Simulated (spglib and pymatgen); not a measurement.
Simulated powder pattern, Fe Kα, λ = 1.93735 Å (kinematic, ideal powder, no thermal factors, no anomalous dispersion; the 14 strongest lines at most, above 1 %, up to 2θ = 90°):

```
2θ (°)  I/Imax (%)
------  ----------
34.56           33
36.95           21
39.10           33
40.62           33
41.74           60
41.95           23
42.64           83
43.46           73
45.89           22
46.55           20
50.61          100
52.44           26
54.89           29
64.51           22
```

To which candidate does the pattern belong?
A. Ca3AlN3, P2₁/c (No. 14), a = 6.8631 Å, b = 6.1128 Å, c = 9.7826 Å, α = γ = 90.00°, β = 93.81°
B. Al5C3N, P6₃mc (No. 186), a = b = 3.3087 Å, c = 21.8276 Å, α = β = 90.00°, γ = 120.00°
C. Nb3Al2N, P4₁32 (No. 213), a = b = c = 7.0634 Å, α = β = γ = 90.00°
D. Ca2CrN3, Cmce (No. 64), a = 5.4585 Å, b = 10.4318 Å, c = 11.6137 Å, α = β = γ = 90.00°

A, Ca3AlN3, P2₁/c (No. 14), a = 6.8631 Å, b = 6.1128 Å, c = 9.7826 Å, α = γ = 90.00°, β = 93.81°

Other candidates: Al5C3N, DFT-relaxed, Materials Project mp-570079; Nb3Al2N, DFT-relaxed, Materials Project mp-1191953; Ca2CrN3, DFT-relaxed, Materials Project mp-1029550.

Coordinates from mp-29596 of the Materials Project (computed, not measured). Worked out with spglib and pymatgen to 0.01 Å.
